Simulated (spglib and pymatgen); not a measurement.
# HgS₂O₇: one structure

Data:

```
CELL_PARAMETERS angstrom
      5.21007     0.00000     0.00000
      0.00000    12.98956     0.00000
     -4.86526     0.00000     8.25214
ATOMIC_POSITIONS crystal
  Hg 0.85380 0.65710 0.17140
  Hg 0.14620 0.34290 0.82860
  Hg 0.14620 0.15710 0.32860
  Hg 0.85380 0.84290 0.67140
  S  0.35970 0.47900 0.19210
  S  0.64030 0.52100 0.80790
  S  0.64030 0.97900 0.30790
  S  0.35970 0.02100 0.69210
  S  0.25810 0.82330 0.09100
  S  0.74190 0.17670 0.90900
  S  0.74190 0.32330 0.40900
  S  0.25810 0.67670 0.59100
  O  0.68240 0.44130 0.34100
  O  0.31760 0.55870 0.65900
  O  0.31760 0.94130 0.15900
  O  0.68240 0.05870 0.84100
  O  0.97530 0.83380 0.94290
  O  0.02470 0.16620 0.05710
  O  0.02470 0.33380 0.55710
  O  0.97530 0.66620 0.44290
  O  0.23960 0.76360 0.21380
  O  0.76040 0.23640 0.78620
  O  0.76040 0.26360 0.28620
  O  0.23960 0.73640 0.71380
  O  0.22710 0.39030 0.08830
  O  0.77290 0.60970 0.91170
  O  0.77290 0.89030 0.41170
  O  0.22710 0.10970 0.58830
  O  0.44200 0.56020 0.11920
  O  0.55800 0.43980 0.88080
  O  0.55800 0.06020 0.38080
  O  0.44200 0.93980 0.61920
  O  0.19700 0.51350 0.26850
  O  0.80300 0.48650 0.73150
  O  0.80300 0.01350 0.23150
  O  0.19700 0.98650 0.76850
  O  0.50780 0.79690 0.07210
  O  0.49220 0.20310 0.92790
  O  0.49220 0.29690 0.42790
  O  0.50780 0.70310 0.57210
```

Determine the space group and list the independent atoms.

Monoclinic, point group 2/m, Pearson symbol mP40; the primitive cell holds 40 atoms. Sites, in one of the equivalent choices of origin:

Space group P2₁/c (No. 14); a = 5.210 Å, b = 12.990 Å, c = 9.580 Å, α = γ = 90.00°, β = 120.52°

```tsv
atom	site	symmetry	x	y	z
Hg	4e	1	0.1462	0.1571	0.3286
S	4e	1	0.3597	0.4790	0.1921
S	4e	1	0.2581	0.8233	0.0910
O	4e	1	0.3176	0.9413	0.1590
O	4e	1	0.0247	0.1662	0.0571
O	4e	1	0.2396	0.7636	0.2138
O	4e	1	0.2271	0.3903	0.0883
O	4e	1	0.5580	0.0602	0.3808
O	4e	1	0.1970	0.5135	0.2685
O	4e	1	0.4922	0.2969	0.4279
```

The structure is the DFT-relaxed one (GGA, GGA+U or r2SCAN) of Materials Project entry mp-1200258. Analysis: spglib and pymatgen, 0.01 Å.
